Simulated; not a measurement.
DFT, r2SCAN, plane waves, the program's default PAW files: Y3Al7Cu2, supercell, atoms displaced (from the phase in space group 166, mp-865990) (Al7Cu2Y3), 12 atoms. Basis and mesh were picked for this test and aren't claimed converged.

```
Quantity                                                        Value
------------------------------  -------------------------------------
cell                            9.01, 9.01, 9.01 Å; 35.3, 35.3, 35.3°
distance to the nearest atom                           2.48 to 3.15 Å
task                                                     single point
k mesh                                                          4×4×4
hamiltonian.xc                                                 r2scan
kind of files                                                     paw
scf.occupations.method                                    fermi_dirac
scf.occupations.width                                          0.2 eV
scf.initial_density.chi_scale                                     0.1
output.forces                                                    true
binding of workers (--pin)                                        off
k-point pools (--kpoint-pools)                                      1
memory maximum (--max-ram)                                       8GiB
accuracy                                             medium (default)
basis.precision                                        auto (default)
basis.xc_grid                                             4 (default)
scf.eigensolver.kind                                   auto (default)
scf.convergence.dr2_threshold                   2.18921e-07 (default)
scf.lower_state_search                                light (default)
k-points after symmetry                                            36
bands at the start                                                 61
electrons                                                          92
plane waves at Γ                                                 5551
cutoff (eV)                                                       500
FFT grid                                                     40×40×72
symmetry operations                                                 1
```

Settings of this run: scf.mixing.algorithm = anderson, scf.mixing.preconditioner = auto, scf.mixing.ndim = 1; 4 threads.

```tsv
iteration	dr2 (eV)	Hψ
1	1.73e3	9211
2	3.95e2	12623
3	3.29e0	15575
4	4.34e1	9243
5	3.07e0	7131
6	1.39e1	6833
7	8.37e0	6671
8	1.14e1	6795
9	1.71e1	6753
10	1.75e1	7057
11	3.15e1	7365
12	2.96e1	8197
13	4.95e1	7949
14	4.44e1	8929
…	…	…
20	5.22e1	8828
21	4.81e1	9406
22	4.94e1	8956
23	4.78e1	9360
24	4.84e1	9180
25	4.88e1	9296
26	4.88e1	9298
27	4.98e1	9299
…	…	…
32	6.49e1	21332
33	1.89e1	20069
34	4.00e-2	16030
35	1.93e-4	11264
36	4.01e-6	9431
37	2.40e-7	5699
38	3.05e-10	7630
39	3.05e-10	7702
```

It converged after 39 SCF iterations.

Question: The cycle is slow. Which setting should be changed?

Answer: This is not unique; one that fits is scf.mixing.ndim = 16 (15 SCF iterations) or scf.mixing.ndim = not set (16 SCF iterations), all else kept. The other changes of this size gave: scf.mixing.ndim = 4 (19). In that run the program took: scf.eigensolver.kind band_cg, --slots 4. The first change moves the result by: energy under 0.001 meV/atom, forces (largest component) 0.039 meV/Å. Counts are of single runs.

Keys are those of the program.
